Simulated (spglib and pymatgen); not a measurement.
LaSiPt: a form to analyse

An unreduced description of a crystal follows.

```cif
data_La4Pt4Si4
_chemical_formula_sum 'La4 Pt4 Si4'
_space_group_name_H-M_alt 'P 1'
_space_group_IT_number 1
_cell_length_a 22.12389
_cell_length_b 7.90491
_cell_length_c 9.94729
_cell_angle_alpha 142.625
_cell_angle_beta 39.737
_cell_angle_gamma 165.390
loop_
_space_group_symop_operation_xyz
  'x, y, z'
loop_
_atom_site_label
_atom_site_type_symbol
_atom_site_fract_x
_atom_site_fract_y
_atom_site_fract_z
_atom_site_occupancy
La1 La 0.17129 0.85467 0.17626 1
La2 La 0.67129 0.85467 0.67626 1
La3 La 0.17129 0.60467 0.42626 1
La4 La 0.67129 0.60467 0.92626 1
Pt1 Pt 0.25874 0.44212 0.67626 1
Pt2 Pt 0.25874 0.19212 0.92626 1
Pt3 Pt 0.75874 0.44212 0.17626 1
Pt4 Pt 0.75874 0.19212 0.42626 1
Si1 Si 0.09096 0.27434 0.67626 1
Si2 Si 0.59096 0.02434 0.42626 1
Si3 Si 0.09096 0.02434 0.92626 1
Si4 Si 0.59096 0.27434 0.17626 1
```

Task: Determine the space group and list the independent atoms.

Result: Tetragonal, point group 4mm, Pearson symbol tI12; the primitive cell holds 6 atoms. Sites, in one of the equivalent choices of origin:

Space group I4₁md (No. 109); a = b = 4.2697 Å, c = 14.6113 Å, α = β = γ = 90.00°

```
atom  site  symmetry       x       y       z
----  ----  --------  ------  ------  ------
La      4a      2mm.  0.0000  0.0000  0.8300
Si      4a      2mm.  0.0000  0.0000  0.2496
Pt      4a      2mm.  0.0000  0.0000  0.4174
```

Coordinates from mp-1206485 of the Materials Project (computed, not measured). Analysis: spglib and pymatgen, 0.01 Å.
